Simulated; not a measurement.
Potential energy curve for SMILES C=S, singlet. The C1–S4 bond (C1 also carries H, H; S4 carries nothing else) is stretched with both fragments frozen at the PBE0/def2-TZVP optimised geometry.

- UCCSD(T) = CCSD(T) on UHF/cc-pVTZ, frozen core run with an electronic-structure code
- RCCSD = CCSD on RHF/cc-pVTZ, frozen core
- RMP2 = MP2 on RHF/cc-pVTZ, frozen core
- MRCISD+Q = FIC MRCISD+Q on CASSCF(12,10)/cc-pVTZ, frozen core

Energies relative to the lowest point of each curve near equilibrium, in kJ/mol:

| R / Å | UCCSD(T) | RCCSD | RMP2 |
|---|---|---|---|
| 1.20 | 800.9 | 794.0 | 792.9 |
| 1.35 | 240.8 | 236.3 | 236.1 |
| 1.51 | 26.9 | 26.3 | 26.4 |
| 1.60 | 0.0 | 0.0 | 0.0 |
| 1.69 | 10.2 | 10.8 | 10.7 |
| 1.76 | 34.5 | 35.6 | 35.7 |
| 1.96 | 142.4 | 146.1 | 154.1 |
| 2.41 | 382.8 | 414.1 | 526.1 |
| 3.17 | 528.6 | 656.4 | 739.0 |
| 3.52 | 537.8 | 681.5 | 768.2 |
| 3.90 | 541.3 | 692.8 | 783.9 |
| 4.35 | 542.8 | 699.0 | 792.7 |

Problem. Predict the corresponding MRCISD+Q column.

Solution. 1.20: 804.6; 1.35: 244.7; 1.51: 30.3; 1.60: 0.6; 1.69: 7.2; 1.76: 28.4; 1.96: 125.9; 2.41: 357.6; 3.17: 522.2; 3.52: 537.4; 3.90: 543.3; 4.35: 545.7 (kJ/mol).

The unrestricted determinant behind UCCSD(T) is spin-contaminated at 1.54 to 5.69 Å (<S²> up to 2.0, against 0.00 for a pure singlet). The T1 diagnostic of CCSD on the restricted reference of RCCSD, RMP2 exceeds 0.045 at 1.96 to 2.89 Å. The restricted form behind RMP2 keeps the bonding electrons paired and can't separate into open-shell fragments.
